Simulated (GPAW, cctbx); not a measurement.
# Na4Br3Cl: deformation density and structure factors from DFT

Question: by how much does bonding change the structure factors of Na4Br3Cl?

The cell is our own: ordered rocksalt alloy in the eight-atom cube, 3 of 4 Cl sites given to Br. All numbers below are calculated.

### 1. Find the equilibrium geometry

The density hangs on the geometry, so cell and atoms are relaxed first, with the symmetry held. The cutoff is set higher than for the density because stress converges slowly with plane waves.

Settings: GPAW 26.7.0, PBE, 650 eV, 4×4×4 k-points, Fermi–Dirac width 0.02 eV, BFGS to 0.02 eV/Å.

```text
cell
1.0
     5.955000000    0.000000000    0.000000000
     0.000000000    5.955000000    0.000000000
     0.000000000    0.000000000    5.955000000
Br Na Cl
3 4 1
Direct
0.000000000 0.000000000 0.500000000
0.000000000 0.500000000 0.000000000
0.500000000 0.000000000 0.000000000
0.500000000 0.000000000 0.500000000
0.500000000 0.500000000 0.000000000
0.000000000 0.000000000 0.000000000
0.000000000 0.500000000 0.500000000
0.500000000 0.500000000 0.500000000
```

```console
$ OMP_NUM_THREADS=1 mpirun -n 4 gpaw python run.py > gpaw.log
```

```text
BFGS:    0      -25.055842        0.007213
cell  5.9550 5.9550 5.9550  90.00 90.00 90.00
volume 211.176 A^3, largest force 0.000 eV/A, largest stress 0.04 GPa
```

The starting cell already met the threshold. After 0 steps the volume has changed by 0.0 % and the energy by 0.000 eV; the largest stress left is 0.04 GPa. It took 17 s on 4 cores of AMD EPYC 7B13 (Zen 3) (shared host), peak memory 0.88 GiB.

Relaxed structure: Pm-3m (no. 221), a = 5.9550 Å, b = 5.9550 Å, c = 5.9550 Å, α = 90.00°, β = 90.00°, γ = 90.00°.

```
atom  mult.    x    y    z
 Br1      3    0    0  1/2
 Cl1      1  1/2  1/2  1/2
 Na1      3  1/2    0  1/2
 Na2      1    0    0    0
```

### 2. The all-electron density

X-rays see the whole electron density, so the PAW density is rebuilt with its core regions. Subtracting spherical free atoms from the same code cancels the cores and leaves the deformation density Δρ, the part due to bonding.

Settings: PBE, 600 eV, 4×4×4 k-points, Fermi–Dirac width 0.02 eV; primitive cell of 8 atoms.

```console
$ OMP_NUM_THREADS=1 mpirun -n 4 gpaw python run.py > gpaw.log
```

```text
|iter:   1|       0s |  -25.232588 | -0.88 |       |
|iter:   2|       1s |  -25.185147 | -2.76 | -1.34 |
|iter:   3|       2s |  -25.031095 | -2.20 | -1.38 |
...
|iter:   6|       6s |  -25.052676c| -5.68 | -3.13 |
|iter:   7|       7s |  -25.052715c| -6.24 | -3.52 |
|iter:   8|       8s |  -25.052716c| -7.78c| -4.63c|
```

```text
grid (70, 70, 70)  electrons 166.000  moved by bonding 1.240 e
deformation density beyond 0.5 A of the nuclei: max 0.046, min -0.019 e/A^3
atom        x       y       z   Voronoi charge  moment
Br1    0.0000  0.0000  0.5000     -0.239       0.00
Br2    0.0000  0.5000  0.0000     -0.239       0.00
Br3    0.5000  0.0000  0.0000     -0.239       0.00
Cl4    0.5000  0.5000  0.5000     -0.287       0.00
Na5    0.5000  0.0000  0.5000      0.255       0.00
Na6    0.5000  0.5000  0.0000      0.255       0.00
Na7    0.0000  0.0000  0.0000      0.240       0.00
Na8    0.0000  0.5000  0.5000      0.255       0.00
mean inner potential of superposed free atoms 10.208 V
total magnetic moment 0.000 muB
```

Deformation density in a plane through the shortest contact of the Br atom at the origin, in 0.01 e/Å³ (clipped at ±99); x from -1.6 to 4.6 Å, y from 2.4 down to -2.4 Å:

```text
  1  -1  -2  -1   0  -1  -2   0   1   3   2   0   1   3   2   0
  0  -1  -1  -1  -1  -1  -1  -1   0   2   3   4   3   2   1  -1
 -1  -1   0   0   1   0   0  -1   0   0   1   2   2   0   0  -1
 -1   0   1   3   3   2   1   0  -1  -1  -1   0   0  -1  -1   0
  0   1   3   3   3   3   2   1  -1  -1  -2  -1  -1  -2  -1   0
  0   2   3  -1   .   0   3   2   0  -1   0   .   0  -1  -1   2
  1   3   3   .   .  -2   3   3   0  -1   0   .   .  -1   0   2
  0   2   3  -1   .   0   3   2   0  -1   0   .   0  -1  -1   2
  0   1   3   3   3   3   2   1  -1  -1  -2  -1  -1  -2  -1   0
 -1   0   1   3   3   2   1   0  -1  -1  -1   0   0  -1  -1   0
 -1  -1   0   0   1   0   0  -1   0   0   1   2   2   0   0  -1
  0  -1  -1  -1  -1  -1  -1  -1   0   2   3   4   3   2   1  -1
  1  -1  -2  -1   0  -1  -2   0   1   3   2   0   1   3   2   0
```

Atoms in or within 0.15 Å of the plane: Br (0.0, 0.0), Na (3.0, 0.0) Å. Dots mark points within about 0.45 Å of a nucleus; large values next to them are atomic features.

Cl gains most (-0.29 e) and Na loses most (+0.25 e), in averages over each element's sites, as electronegativity suggests. Such charges fall far short of formal ones, since overlapping free atoms already put density on their neighbours. Along the shortest contact from the Br atom at the map's origin, Br–Na at 2.98 Å, Δρ is +0.01 e/Å³ at the midpoint and highest, +0.04, 0.99 Å from Br (points within 0.5 Å of a nucleus left out): little piles up between the atoms, as in an ionic contact (the run has a band gap). At the midpoints of other shortest contacts it is +0.01 (Cl–Na, 2.98 Å) e/Å³. Point values carry grid noise of about 0.01 e/Å³. The run needed 8 iterations, 18 s.

### 3. Structure factors

The Fourier components of Δρ, added to those of the free atoms, give the static X-ray structure factors; the Mott–Bethe relation turns them into the Fourier components V of the potential that fast electrons feel.

```text
static structure factors of the conventional cell: F in electrons, V (Mott-Bethe) in volts
   h  k  l      d  |F| table  |F| free   |F| DFT   change   |V| free  |V| DFT  change %
   0  1  0  5.9550    17.429    17.425    17.396   -0.029     0.443    0.465      5.0
   0  1  1  4.2108    16.960    16.960    16.915   -0.045     0.400    0.418      4.3
   1  1  1  3.4381    68.355    68.401    69.164    0.763     2.463    2.267     -7.9
   0  2  0  2.9775   135.803   135.797   136.247    0.450     5.812    5.725     -1.5
   0  2  1  2.6632    15.932    15.938    15.896   -0.041     0.317    0.324      2.0
   1  2  1  2.4311    15.668    15.670    15.634   -0.037     0.299    0.304      1.6
   0  2  2  2.1054   120.628   120.521   120.409   -0.113     4.376    4.386      0.2
   1  2  2  1.9850    14.997    14.981    14.962   -0.019     0.258    0.260      0.6
   0  3  0  1.9850    14.997    14.981    14.977   -0.005     0.258    0.259      0.2
   0  3  1  1.8831    14.799    14.777    14.772   -0.005     0.248    0.248      0.1
   1  3  1  1.7955    55.005    55.165    54.898   -0.267     1.598    1.616      1.2
   2  2  2  1.7191   110.341   110.177   109.970   -0.206     3.581    3.594      0.4
   0  3  2  1.6516    14.247    14.212    14.212    0.000     0.224    0.224     -0.0
   1  3  2  1.5915    14.073    14.035    14.036    0.001     0.218    0.218     -0.0
```

The largest X-ray change is +0.76 e on 111, 1.1 % of |F|. For electrons V goes as (Z − F)/g², so a change of F counts against Z − F, which is small at low angle and wherever the atoms' terms cancel: |V| of 111 moves by -7.9 % (2.46 to 2.27 V) against +1.1 % in |F|. The tabulated Hartree–Fock atoms differ from the free DFT atoms by up to 0.16 e, so the choice of reference atom matters too.

### 4. Answer

Bonding moves 1.24 e in the primitive cell of Na4Br3Cl and changes the structure factors of the conventional cell in the table above by at most 0.76 e (111, 1.1 %). The shortest bond, Br–Na, has Δρ = +0.01 e/Å³ at its midpoint, which with the charge transfer marks a mainly ionic contact. Limits: static density, frozen cores, no spin–orbit coupling.

[Outputs are excerpts: Python notices, other lines and further rows are left out; steps that failed or that the build refused (PBEsol, TPSS) are not shown.]

[Logs are printed without paths, hosts, clocks, repeated set-up lines and the standing remarks that a program may print on its own settings, such as how far it seeks lower states.]
